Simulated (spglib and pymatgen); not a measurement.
Space group Fd-3m, origin choice 1 (No. 227); a = b = c = 14.6183 Å, α = β = γ = 90.00°

```
atom  site  symmetry       x       y       z
----  ----  --------  ------  ------  ------
Li     16d      .-3m  0.6250  0.6250  0.6250
Eu     32e       .3m  0.3463  0.3463  0.3463
C      16c      .-3m  0.1250  0.1250  0.1250
Br     48f      2.mm  0.0000  0.0000  0.3025
N      32e       .3m  0.0762  0.0762  0.0762
```

Question: How many optical modes are there at Γ, of which symmetry, and which show in IR and Raman spectra?

Answer: Point group m-3m, 36 atoms in the primitive cell, 108 modes. Γ = 3A1g + 3Eg + 4T1g + 7T2g + 5A2u + 5Eu + 11T1u + 6T2u. Acoustic: T1u. IR active: 10T1u. Raman active: 3A1g + 3Eg + 7T2g. Silent: 4T1g + 5A2u + 5Eu + 6T2u. (Labels as in phonopy's character tables, standard setting.)

The structure is the DFT-relaxed one (GGA, GGA+U or r2SCAN) of Materials Project entry mp-568863. Analysis: spglib and pymatgen, 0.01 Å.
